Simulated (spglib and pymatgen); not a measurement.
**Ce$_{2}$Si$_{5}$Ni$_{3}$: a form to analyse**

Input:

```yaml
crystal:
  lattice:
    - [-4.78228, 5.67509, 2.86992]
    - [4.78228, -5.67509, 2.86992]
    - [4.78228, 5.67509, -2.86992]
  atoms:
    - { symbol: Ce, position: [0.87008, 0.23783, 0.10791] }
    - { symbol: Ce, position: [0.12992, 0.76217, 0.89209] }
    - { symbol: Ce, position: [0.62992, 0.73783, 0.36775] }
    - { symbol: Ce, position: [0.37008, 0.26217, 0.63225] }
    - { symbol: Si, position: [0.60911, 0.14779, 0.75690] }
    - { symbol: Si, position: [0.39089, 0.85221, 0.24310] }
    - { symbol: Si, position: [0.89089, 0.64779, 0.53868] }
    - { symbol: Si, position: [0.10911, 0.35221, 0.46132] }
    - { symbol: Si, position: [0.01438, 0.75000, 0.26438] }
    - { symbol: Si, position: [0.98562, 0.25000, 0.73562] }
    - { symbol: Si, position: [0.48562, 0.75000, 0.73562] }
    - { symbol: Si, position: [0.51438, 0.25000, 0.26438] }
    - { symbol: Si, position: [0.25000, 0.25000, 0.00000] }
    - { symbol: Si, position: [0.75000, 0.75000, 0.00000] }
    - { symbol: Ni, position: [0.63337, 0.38850, 0.02187] }
    - { symbol: Ni, position: [0.36663, 0.61150, 0.97813] }
    - { symbol: Ni, position: [0.86663, 0.88850, 0.75513] }
    - { symbol: Ni, position: [0.13337, 0.11150, 0.24487] }
    - { symbol: Ni, position: [0.25000, 0.75000, 0.50000] }
    - { symbol: Ni, position: [0.75000, 0.25000, 0.50000] }
```

Reduce this cell to its standard setting and name the space group.

Orthorhombic, point group mmm, Pearson symbol oI40; the primitive cell holds 20 atoms. Sites, in one of the equivalent choices of origin:

Space group Ibam (No. 72); a = 9.5646 Å, b = 11.3502 Å, c = 5.7398 Å, α = β = γ = 90.00°

```
atom  site  symmetry       x       y       z
----  ----  --------  ------  ------  ------
Ce      8j       ..m  0.2378  0.1299  0.0000
Si      8j       ..m  0.1478  0.3909  0.0000
Si      8g       .2.  0.0000  0.2644  0.2500
Si      4a       222  0.0000  0.0000  0.2500
Ni      8j       ..m  0.1115  0.1334  0.5000
Ni      4b       222  0.0000  0.5000  0.2500
```

The structure is the DFT-relaxed one (GGA, GGA+U or r2SCAN) of Materials Project entry mp-1183797. (spglib and pymatgen; tolerance 0.01 Å.)
